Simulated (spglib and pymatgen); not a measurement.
Simulated powder pattern, Co Kα, λ = 1.79026 Å (kinematic, ideal powder, no thermal factors, no anomalous dispersion; the 14 strongest lines at most, above 1 %, up to 2θ = 90°):

| 2θ (°) | I/Imax (%) |
|---|---|
| 27.63 | 27 |
| 27.78 | 20 |
| 31.00 | 28 |
| 38.10 | 16 |
| 39.58 | 100 |
| 40.70 | 18 |
| 40.81 | 24 |
| 50.09 | 12 |
| 57.06 | 14 |
| 57.39 | 14 |
| 59.00 | 17 |
| 64.47 | 22 |
| 73.47 | 27 |
| 78.44 | 12 |

### Question
Which structure gives this pattern?
A) Lu4Zr3O12, P-1 (No. 2), a = 6.2504 Å, b = 6.2589 Å, c = 6.3667 Å, α = 99.64°, β = 99.07°, γ = 99.47°
B) LuNiO3, P2₁/c (No. 14), a = 5.1352 Å, b = 5.5241 Å, c = 8.9789 Å, α = γ = 90.00°, β = 124.67°
C) LuCrO3, Pnma (No. 62), a = 5.4850 Å, b = 7.4571 Å, c = 5.1348 Å, α = β = γ = 90.00°
D) LuNiO3, Pnma (No. 62), a = 5.4673 Å, b = 7.2717 Å, c = 5.0513 Å, α = β = γ = 90.00°

### Answer
C, LuCrO3, Pnma (No. 62), a = 5.4850 Å, b = 7.4571 Å, c = 5.1348 Å, α = β = γ = 90.00°

Other candidates: LuNiO3, DFT-relaxed, Materials Project mp-19327; LuNiO3, DFT-relaxed, Materials Project mp-1105866; Lu4Zr3O12, DFT-relaxed, Materials Project mp-1222825.

Coordinates from mp-755471 of the Materials Project (computed, not measured). By spglib and pymatgen, symprec 0.01 Å.
